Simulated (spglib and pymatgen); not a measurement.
A powder of TiNb$_{3}$(AlC)$_{2}$ is trigonal.

Simulated powder pattern, Ag Kα, λ = 0.560885 Å (kinematic, ideal powder, no thermal factors, no anomalous dispersion; the 18 strongest lines at most, above 1 %, up to 2θ = 30°):

| 2θ (°) | I/Imax (%) |
|---|---|
| 2.32 | 16 |
| 4.64 | 32 |
| 9.28 | 6.9 |
| 11.92 | 21 |
| 12.15 | 16 |
| 12.80 | 3.3 |
| 13.82 | 100 |
| 13.95 | 19 |
| 15.13 | 7.4 |
| 18.39 | 18 |
| 20.23 | 7.1 |
| 20.73 | 23 |
| 21.25 | 3.6 |
| 22.75 | 3.9 |
| 24.20 | 18 |
| 24.99 | 17 |
| 25.07 | 20 |
| 27.84 | 4.9 |

Q: Index the lines and give the lattice centring and cell parameters.

A: Centring P, a = b = 3.1181 Å, c = 13.8607 Å, α = β = 90.00°, γ = 120.00°. Lines: 2.32° (0001), 4.64° (0002), 9.28° (0004), 11.92° (1 0 -1 0), 12.15° (0 1 -1 1)+(1 0 -1 1), 12.80° (0 1 -1 2)+(1 0 -1 2), 13.82° (1 0 -1 3)+(0 1 -1 3), 13.95° (0006), 15.13° (1 0 -1 4)+(0 1 -1 4), 18.39° (0 1 -1 6)+(1 0 -1 6), 20.23° (0 1 -1 7)+(1 0 -1 7), 20.73° (1 1 -2 0), 21.25° (1 1 -2 2), 22.75° (1 1 -2 4), 24.20° (1 0 -1 9)+(0 1 -1 9), 24.99° (0 2 -2 3)+(2 0 -2 3), 25.07° (1 1 -2 6), 27.84° (2 0 -2 6)+(0 2 -2 6). The structure behind the pattern has space group P3m1 (No. 156); the lines alone need not fix it.

Structure: Materials Project mp-1216715, relaxed with DFT. Analysis: spglib and pymatgen, 0.01 Å.
